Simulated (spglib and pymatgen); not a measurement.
## TiFeAs: one structure

```cif
data_As3Fe3Ti3
_chemical_formula_sum 'Ti3 Fe3 As3'
_space_group_name_H-M_alt 'P-62m'
_space_group_IT_number 189
_space_group_name_Hall 'P -6 -2'
_cell_length_a 6.44046
_cell_length_b 6.44046
_cell_length_c 3.45931
_cell_angle_alpha 90.000
_cell_angle_beta 90.000
_cell_angle_gamma 120.000
loop_
_atom_site_label
_atom_site_type_symbol
_atom_site_symmetry_multiplicity
_atom_site_Wyckoff_symbol
_atom_site_fract_x
_atom_site_fract_y
_atom_site_fract_z
_atom_site_occupancy
Ti1 Ti 3 g 0.59329 0.59329 0.50000 1
Fe1 Fe 3 f 0.25684 0.25684 0.00000 1
As1 As 2 c 0.33333 0.66667 0.00000 1
As2 As 1 b 0.00000 0.00000 0.50000 1
```

Task: List the strongest reflections for Cu Kα radiation (λ = 1.54184 Å).

Result: Simulated powder pattern, Cu Kα, λ = 1.54184 Å (kinematic, ideal powder, no thermal factors, no anomalous dispersion; the 30 strongest lines at most, above 1 %, up to 2θ = 90°):

```csv
2θ (°),d (Å),I/Imax (%),hkl
15.89,5.578,3.2,(1 0 -1 0)
25.75,3.459,8.7,(0001)
27.70,3.220,21,(1 1 -2 0)
30.41,2.940,13,(1 0 -1 1)
38.18,2.357,77,(1 1 -2 1)
41.60,2.171,100,(2 0 -2 1)
42.90,2.108,36,(2 1 -3 0)
48.99,1.859,48,(3 0 -3 0)
50.71,1.800,52,(2 1 -3 1)
52.94,1.730,27,(0002)
56.17,1.638,3.6,(3 0 -3 1)
57.21,1.610,7.3,(2 2 -4 0)
59.78,1.547,4.6,(3 1 -4 0)
60.79,1.524,5.1,(1 1 -2 2)
63.76,1.460,1.6,(2 2 -4 1)
66.17,1.412,5.3,(3 1 -4 1)
67.13,1.394,2.9,(4 0 -4 0)
70.41,1.337,14,(2 1 -3 2)
74.09,1.280,2.3,(3 2 -5 0)
75.00,1.266,25,(3 0 -3 2)
78.60,1.217,11,(4 1 -5 0)
79.94,1.200,30,(3 2 -5 1)
81.71,1.179,5.3,(2 2 -4 2)
83.92,1.153,3.5,(3 1 -4 2)+(0003)
84.36,1.148,5.7,(4 1 -5 1)
87.43,1.116,1.6,(5 0 -5 0)
```

Structure: Materials Project mp-1095148, relaxed with DFT. (spglib and pymatgen; tolerance 0.01 Å.)
